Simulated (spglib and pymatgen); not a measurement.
## SmSbPd: one structure

```
CELL_PARAMETERS angstrom
      4.59708     0.00000     0.00000
     -2.29854     3.98119     0.00000
      0.00000     0.00000     7.84878
ATOMIC_POSITIONS crystal
  Sm 0.00000 0.00000 0.00000
  Sm 0.00000 0.00000 0.50000
  Sb 0.66667 0.33333 0.25000
  Sb 0.33333 0.66667 0.75000
  Pd 0.66667 0.33333 0.75000
  Pd 0.33333 0.66667 0.25000
```

Problem. Give it as an XYZ file.

Solution. 
```xyz
6
Lattice="4.5971 0.0000 0.0000 -2.2985 3.9812 0.0000 0.0000 0.0000 7.8488" Properties=species:S:1:pos:R:3 pbc="T T T"
Sm     0.0000     0.0000     0.0000
Sm     0.0000     0.0000     3.9244
Sb     2.2985     1.3271     1.9622
Sb     0.0000     2.6541     5.8866
Pd     2.2985     1.3271     5.8866
Pd     0.0000     2.6541     1.9622
```

The structure is the DFT-relaxed one (GGA, GGA+U or r2SCAN) of Materials Project entry mp-1019103. Worked out with spglib and pymatgen to 0.01 Å.
